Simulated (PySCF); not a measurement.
C3H12AlN, charge +1, doublet, geometry from GFN2-xTB (such geometries of metal compounds can be far from the true shape) (a state made from the parent by changing its charge; the spin is typed, not shown lowest); DF-BLYP/def2-SV(P) in PySCF.

Here is a job for PySCF.
```python
from pyscf import gto, scf, dft

mol = gto.Mole()
mol.atom = '''
    Al   -0.14213004    0.06963105    0.11765454
    C     0.05909493    2.06236910   -0.13582213
    H     1.05519582    2.39697005    0.15790623
    H    -0.67445845    2.56024084    0.49904533
    H    -0.13073275    2.34588840   -1.17215999
    C     0.42397620   -0.65675714    1.91421536
    H     1.39453010   -0.25558800    2.21002331
    H     0.46790989   -1.74686866    1.90088091
    H    -0.31715865   -0.34924759    2.65258555
    C    -1.79019399   -0.76523827   -0.69636347
    H    -2.65754023   -0.42323138   -0.13087668
    H    -1.74638348   -1.85387621   -0.63838094
    H    -1.91238335   -0.45939004   -1.73654505
    N     1.33736378   -0.65518906   -1.10706305
    H     1.36385924   -1.67674693   -1.11998829
    H     2.26687252   -0.34401444   -0.81786863
    H     1.21917056   -0.35525852   -2.07686797
'''
mol.basis = 'def2-sv(p)'
mol.charge = 1
mol.spin = 1
mol.verbose = 4
mol.symmetry = True
mol.build()

mf = dft.UKS(mol)
mf.xc = 'blyp'
mf = mf.density_fit(auxbasis='def2-universal-jkfit')
mf.kernel()
mf.analyze()
```

Task: What does PySCF print? Leave out banner, timings and long lists.

Result: 
```
PySCF version 2.14.0

[INPUT] verbose = 4
[INPUT] num. atoms = 17
[INPUT] num. electrons = 49
[INPUT] charge = 1
[INPUT] spin (= nelec alpha-beta = 2S) = 1
[INPUT] symmetry True subgroup None
[INPUT] Mole.unit = angstrom
[INPUT] Symbol           X                Y                Z      unit          X                Y                Z       unit  Magmom
[...]
nuclear repulsion = 234.416524678616
point group symmetry = C3, use subgroup C1
symmetry origin: [ 0.00000000e+00 -4.15739738e-09  3.77945319e-10]
symmetry axis x: [-0.30071781 -0.93462409  0.18985945]
symmetry axis y: [ 0.62462604 -0.0425742   0.77976262]
symmetry axis z: [-0.72070182  0.35307966  0.59659337]
num. orbitals of irrep A = 98
number of shells = 56
number of NR pGTOs = 180
number of NR cGTOs = 98
basis = def2-sv(p)
ecp = {}

******** <class 'pyscf.df.df_jk.DFUKS'> ********
method = DFUKS
initial guess = minao
damping factor = 0
level_shift factor = 0
DIIS = <class 'pyscf.scf.diis.CDIIS'>
diis_start_cycle = 1
diis_space = 8
diis_damp = 0
SCF conv_tol = 1e-09
SCF conv_tol_grad = None
SCF max_cycles = 50
direct_scf = False
number electrons alpha = 25  beta = 24
XC library pyscf.dft.libxc version 7.1.2
    S. Lehtola, C. Steigemann, M. J. T. Oliveira, and M. A. L. Marques,  SoftwareX 7, 1–5 (2018)
XC functionals = blyp
    A. D. Becke,  Phys. Rev. A 38, 3098 (1988)
    C. Lee, W. Yang, and R. G. Parr,  Phys. Rev. B 37, 785 (1988)
    B. Miehlich, A. Savin, H. Stoll, and H. Preuss,  Chem. Phys. Lett. 157, 200 (1989)
radial grids:
    Treutler-Ahlrichs [JCP 102, 346 (1995); DOI:10.1063/1.469408] (M4) radial grids

becke partition: Becke, JCP 88, 2547 (1988); DOI:10.1063/1.454033
pruning grids: <function nwchem_prune>
grids dens level: 3
symmetrized grids: True
atomic radii adjust function: <function treutler_atomic_radii_adjust>
small_rho_cutoff = 0
Set gradient conv threshold to 3.16228e-05
tot grids = 193136
init E= -418.15894703018

cycle= 1 E= -417.972570310071  delta_E= 0.186  |g|= 0.493  |ddm|= 2.64
cycle= 2 E= -417.64734021546  delta_E= 0.325  |g|= 0.824  |ddm|= 1.51
cycle= 3 E= -418.054360531439  delta_E= -0.407  |g|= 0.285  |ddm|= 1.25
cycle= 4 E= -418.062103055431  delta_E= -0.00774  |g|= 0.239  |ddm|= 0.891
cycle= 5 E= -418.087607844827  delta_E= -0.0255  |g|= 0.158  |ddm|= 0.846
cycle= 6 E= -418.078347352768  delta_E= 0.00926  |g|= 0.193  |ddm|= 0.726
cycle= 7 E= -418.086176375911  delta_E= -0.00783  |g|= 0.163  |ddm|= 0.748
cycle= 8 E= -418.09306414986  delta_E= -0.00689  |g|= 0.135  |ddm|= 0.704
cycle= 9 E= -418.085621956958  delta_E= 0.00744  |g|= 0.163  |ddm|= 0.833
cycle= 10 E= -418.082197711281  delta_E= 0.00342  |g|= 0.174  |ddm|= 0.0864
cycle= 11 E= -418.083420868783  delta_E= -0.00122  |g|= 0.17  |ddm|= 0.0104
cycle= 12 E= -418.084411867681  delta_E= -0.000991  |g|= 0.167  |ddm|= 0.0564
cycle= 13 E= -418.08352967625  delta_E= 0.000882  |g|= 0.171  |ddm|= 0.086
cycle= 14 E= -418.091909926931  delta_E= -0.00838  |g|= 0.142  |ddm|= 0.817
cycle= 15 E= -418.091874071955  delta_E= 3.59e-05  |g|= 0.139  |ddm|= 0.392
cycle= 16 E= -418.090021809023  delta_E= 0.00185  |g|= 0.149  |ddm|= 0.0168
cycle= 17 E= -418.092061996685  delta_E= -0.00204  |g|= 0.14  |ddm|= 0.842
cycle= 18 E= -418.0903587792  delta_E= 0.0017  |g|= 0.148  |ddm|= 0.855
cycle= 19 E= -418.08562036383  delta_E= 0.00474  |g|= 0.164  |ddm|= 0.84
cycle= 20 E= -418.088281315673  delta_E= -0.00266  |g|= 0.155  |ddm|= 0.0242
cycle= 21 E= -418.088128675038  delta_E= 0.000153  |g|= 0.156  |ddm|= 0.146
cycle= 22 E= -418.085385852531  delta_E= 0.00274  |g|= 0.165  |ddm|= 0.125
cycle= 23 E= -418.08738214704  delta_E= -0.002  |g|= 0.159  |ddm|= 0.845
cycle= 24 E= -418.085233496626  delta_E= 0.00215  |g|= 0.169  |ddm|= 0.217
cycle= 25 E= -418.084761380402  delta_E= 0.000472  |g|= 0.171  |ddm|= 0.0522
cycle= 26 E= -418.085779341863  delta_E= -0.00102  |g|= 0.165  |ddm|= 0.859
cycle= 27 E= -418.088041258378  delta_E= -0.00226  |g|= 0.156  |ddm|= 0.03
cycle= 28 E= -418.085302257448  delta_E= 0.00274  |g|= 0.166  |ddm|= 0.0493
cycle= 29 E= -418.081546779504  delta_E= 0.00376  |g|= 0.178  |ddm|= 0.0244
cycle= 30 E= -418.090739329976  delta_E= -0.00919  |g|= 0.146  |ddm|= 0.0716
cycle= 31 E= -418.084333382444  delta_E= 0.00641  |g|= 0.169  |ddm|= 0.151
cycle= 32 E= -418.072976513269  delta_E= 0.0114  |g|= 0.206  |ddm|= 0.832
cycle= 33 E= -418.074447516655  delta_E= -0.00147  |g|= 0.203  |ddm|= 0.0217
cycle= 34 E= -418.074251314413  delta_E= 0.000196  |g|= 0.204  |ddm|= 0.0111
cycle= 35 E= -418.079022709112  delta_E= -0.00477  |g|= 0.188  |ddm|= 0.0275
cycle= 36 E= -418.082619232115  delta_E= -0.0036  |g|= 0.177  |ddm|= 0.0272
cycle= 37 E= -418.085484317021  delta_E= -0.00287  |g|= 0.163  |ddm|= 0.838
cycle= 38 E= -418.059886598987  delta_E= 0.0256  |g|= 0.235  |ddm|= 0.143
cycle= 39 E= -418.061553108281  delta_E= -0.00167  |g|= 0.232  |ddm|= 0.0209
cycle= 40 E= -418.074829261571  delta_E= -0.0133  |g|= 0.198  |ddm|= 0.0659
cycle= 41 E= -418.091759105617  delta_E= -0.0169  |g|= 0.14  |ddm|= 0.211
cycle= 42 E= -418.087968676314  delta_E= 0.00379  |g|= 0.157  |ddm|= 0.482
cycle= 43 E= -418.081234980803  delta_E= 0.00673  |g|= 0.18  |ddm|= 0.76
cycle= 44 E= -418.081147959706  delta_E= 8.7e-05  |g|= 0.181  |ddm|= 0.00555
cycle= 45 E= -418.081056929273  delta_E= 9.1e-05  |g|= 0.181  |ddm|= 0.00424
cycle= 46 E= -418.078136675283  delta_E= 0.00292  |g|= 0.187  |ddm|= 0.121
cycle= 47 E= -418.083891681028  delta_E= -0.00576  |g|= 0.171  |ddm|= 0.124
cycle= 48 E= -418.091076944442  delta_E= -0.00719  |g|= 0.144  |ddm|= 0.0515
cycle= 49 E= -418.066059756423  delta_E= 0.025  |g|= 0.222  |ddm|= 0.86
cycle= 50 E= -418.05921504081  delta_E= 0.00684  |g|= 0.24  |ddm|= 0.0299
SCF not converged.
SCF energy = -418.05921504081 after 50 cycles  <S^2> = 0.75332366  2S+1 = 2.0033209
**** SCF Summaries ****
Total Energy =                        -418.059215040809704
Nuclear Repulsion Energy =             234.416524678615616
One-electron Energy =                -1028.773942979863705
Two-electron Energy =                  376.298203260438470
Two-electron Coulomb Energy =          422.211253322101186
DFT Exchange-Correlation Energy =      -45.913050061662723
**** MO energy ****
                             alpha | beta                alpha | beta
[...]
To work with the spin densities directly, `use mulliken_meta_spin()` only printing them here.

 ** Mulliken spin pop alpha/beta on meta-lowdin orthogonal AOs **
 ** Mulliken Spin Density (per AO)  **
spin_pop of  0 Al 1s       -0.00000
spin_pop of  0 Al 2s       -0.00000
spin_pop of  0 Al 3s       -0.01430
spin_pop of  0 Al 4s        0.00054
spin_pop of  0 Al 2px       0.00000
spin_pop of  0 Al 2py       0.00003
spin_pop of  0 Al 2pz       0.00000
spin_pop of  0 Al 3px       0.00801
spin_pop of  0 Al 3py       0.15188
spin_pop of  0 Al 3pz      -0.01265
spin_pop of  0 Al 4px       0.00074
spin_pop of  0 Al 4py       0.00280
spin_pop of  0 Al 4pz       0.00071
spin_pop of  0 Al 3dxy      0.00019
spin_pop of  0 Al 3dyz      0.00059
spin_pop of  0 Al 3dz^2     0.00086
spin_pop of  0 Al 3dxz      0.00102
spin_pop of  0 Al 3dx2-y2    0.00206
spin_pop of  1 C 1s       -0.00000
spin_pop of  1 C 2s        0.02096
spin_pop of  1 C 3s        0.00030
spin_pop of  1 C 2px       0.00651
spin_pop of  1 C 2py       0.52219
spin_pop of  1 C 2pz       0.00535
spin_pop of  1 C 3px       0.00001
spin_pop of  1 C 3py       0.00000
spin_pop of  1 C 3pz       0.00007
spin_pop of  1 C 3dxy     -0.00001
spin_pop of  1 C 3dyz     -0.00000
spin_pop of  1 C 3dz^2     0.00004
spin_pop of  1 C 3dxz      0.00001
spin_pop of  1 C 3dx2-y2    0.00012
spin_pop of  2 H 1s        0.01762
spin_pop of  2 H 2s        0.00006
spin_pop of  3 H 1s        0.01386
spin_pop of  3 H 2s        0.00004
spin_pop of  4 H 1s        0.01385
spin_pop of  4 H 2s        0.00010
spin_pop of  5 C 1s       -0.00000
spin_pop of  5 C 2s        0.01530
spin_pop of  5 C 3s        0.00001
spin_pop of  5 C 2px       0.01026
spin_pop of  5 C 2py       0.02236
spin_pop of  5 C 2pz       0.05334
spin_pop of  5 C 3px       0.00003
spin_pop of  5 C 3py       0.00009
spin_pop of  5 C 3pz      -0.00033
spin_pop of  5 C 3dxy      0.00005
spin_pop of  5 C 3dyz      0.00008
spin_pop of  5 C 3dz^2     0.00011
spin_pop of  5 C 3dxz     -0.00003
spin_pop of  5 C 3dx2-y2   -0.00003
spin_pop of  6 H 1s       -0.00878
spin_pop of  6 H 2s        0.00013
spin_pop of  7 H 1s       -0.00033
spin_pop of  7 H 2s        0.00032
spin_pop of  8 H 1s       -0.00981
spin_pop of  8 H 2s        0.00004
spin_pop of  9 C 1s       -0.00000
spin_pop of  9 C 2s        0.01392
spin_pop of  9 C 3s        0.00009
spin_pop of  9 C 2px       0.09660
spin_pop of  9 C 2py       0.04099
spin_pop of  9 C 2pz       0.01846
spin_pop of  9 C 3px      -0.00015
spin_pop of  9 C 3py       0.00005
spin_pop of  9 C 3pz       0.00003
spin_pop of  9 C 3dxy      0.00007
spin_pop of  9 C 3dyz      0.00003
spin_pop of  9 C 3dz^2    -0.00001
spin_pop of  9 C 3dxz      0.00002
spin_pop of  9 C 3dx2-y2   -0.00000
spin_pop of  10 H 1s       -0.00392
spin_pop of  10 H 2s        0.00006
spin_pop of  11 H 1s        0.00814
spin_pop of  11 H 2s        0.00025
spin_pop of  12 H 1s       -0.00446
spin_pop of  12 H 2s        0.00011
spin_pop of  13 N 1s        0.00000
spin_pop of  13 N 2s       -0.00063
spin_pop of  13 N 3s       -0.00000
spin_pop of  13 N 2px      -0.00059
spin_pop of  13 N 2py       0.00115
spin_pop of  13 N 2pz      -0.00038
spin_pop of  13 N 3px       0.00002
spin_pop of  13 N 3py      -0.00000
spin_pop of  13 N 3pz       0.00001
spin_pop of  13 N 3dxy      0.00001
spin_pop of  13 N 3dyz      0.00000
spin_pop of  13 N 3dz^2     0.00000
spin_pop of  13 N 3dxz     -0.00000
spin_pop of  13 N 3dx2-y2    0.00001
spin_pop of  14 H 1s        0.00336
spin_pop of  14 H 2s        0.00018
spin_pop of  15 H 1s        0.00043
spin_pop of  15 H 2s        0.00002
spin_pop of  16 H 1s       -0.00025
spin_pop of  16 H 2s       -0.00001
 ** Mulliken Spin Density (per atom)  **
spin density of  0 Al =      0.14248
spin density of  1 C =      0.55553
spin density of  2 H =      0.01768
spin density of  3 H =      0.01391
spin density of  4 H =      0.01395
spin density of  5 C =      0.10124
spin density of  6 H =     -0.00864
spin density of  7 H =     -0.00000
spin density of  8 H =     -0.00976
spin density of  9 C =      0.17011
spin density of  10 H =     -0.00386
spin density of  11 H =      0.00839
spin density of  12 H =     -0.00435
spin density of  13 N =     -0.00041
spin density of  14 H =      0.00354
spin density of  15 H =      0.00045
spin density of  16 H =     -0.00026
 ** Mulliken pop alpha/beta on meta-lowdin orthogonal AOs **
 ** Mulliken pop       alpha | beta **
In total            25.00000 | 24.00000
 ** Mulliken atomic charges   ( Nelec_alpha | Nelec_beta ) **
charge of  0Al =      0.84739  (     6.14754      6.00506 )
charge of  1C =     -0.08951  (     3.32252      2.76699 )
charge of  2H =      0.13620  (     0.44074      0.42306 )
charge of  3H =      0.14091  (     0.43650      0.42259 )
charge of  4H =      0.12520  (     0.44438      0.43042 )
charge of  5C =     -0.74425  (     3.42275      3.32151 )
charge of  6H =      0.13411  (     0.42862      0.43727 )
charge of  7H =      0.13790  (     0.43105      0.43105 )
charge of  8H =      0.14640  (     0.42192      0.43168 )
charge of  9C =     -0.57441  (     3.37226      3.20215 )
charge of  10H =      0.13526  (     0.43044      0.43430 )
charge of  11H =      0.13695  (     0.43572      0.42733 )
charge of  12H =      0.12059  (     0.43753      0.44188 )
charge of  13N =     -0.40261  (     3.70110      3.70151 )
charge of  14H =      0.24903  (     0.37726      0.37372 )
charge of  15H =      0.24993  (     0.37526      0.37481 )
charge of  16H =      0.25092  (     0.37441      0.37467 )

WARN: System has nonzero charge 1; the dipole moment is origin-dependent.
Location of origin: [0. 0. 0.]

Dipole moment(X, Y, Z, Debye):  3.34672,  3.60979, -4.19117
```

Convergence was not reached.
